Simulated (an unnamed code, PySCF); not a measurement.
Ways to break one bond of C[Si](C)(F)F [difluoro(dimethyl)silane]:

A. C[Si](C)(F)F [difluoro(dimethyl)silane] → [CH3] (CH3) + C[Si](F)F
B. C[Si](C)(F)F [difluoro(dimethyl)silane] -> C[Si](C)F + F atom
C. C[Si](C)(F)F [difluoro(dimethyl)silane] -> [CH2][Si](C)(F)F + H atom

Quantity: bond dissociation energy (enthalpy at 298 K, with B3LYP-D3(BJ) rigid-rotor harmonic-oscillator terms), kcal/mol. Structures are relaxed separately at B3LYP-D3(BJ)/def2-TZVP in the unnamed code, one conformer each, not searched for the lowest. Frequencies are from the unnamed code or PySCF. Valence correlation only, unless marked. Open shells are spin-unrestricted. Spin-orbit coupling is left out. Non-relativistic. CBS(X,Y): correlation extrapolated as X^-3; Hartree-Fock from the larger set.

```json
[
 {"": "A", "PBE-D3(BJ)/def2-TZVPD (unnamed code + dftd3)": "93.4", "B3LYP-D4/def2-TZVPD (unnamed code + dftd4)": "93.1", "SCS-MP2/cc-pV(D+d)Z (unnamed code)": "96.1", "CCSD(T)/CBS(cc-pV(T+d)Z,cc-pV(Q+d)Z) (unnamed code)": "99.0"},
 {"": "B", "PBE-D3(BJ)/def2-TZVPD (unnamed code + dftd3)": "159.7", "B3LYP-D4/def2-TZVPD (unnamed code + dftd4)": "159.0", "SCS-MP2/cc-pV(D+d)Z (unnamed code)": "151.9", "CCSD(T)/CBS(cc-pV(T+d)Z,cc-pV(Q+d)Z) (unnamed code)": "166.0"},
 {"": "C", "PBE-D3(BJ)/def2-TZVPD (unnamed code + dftd3)": "99.8", "B3LYP-D4/def2-TZVPD (unnamed code + dftd4)": "100.5", "SCS-MP2/cc-pV(D+d)Z (unnamed code)": "97.8", "CCSD(T)/CBS(cc-pV(T+d)Z,cc-pV(Q+d)Z) (unnamed code)": "102.5"}
]
```
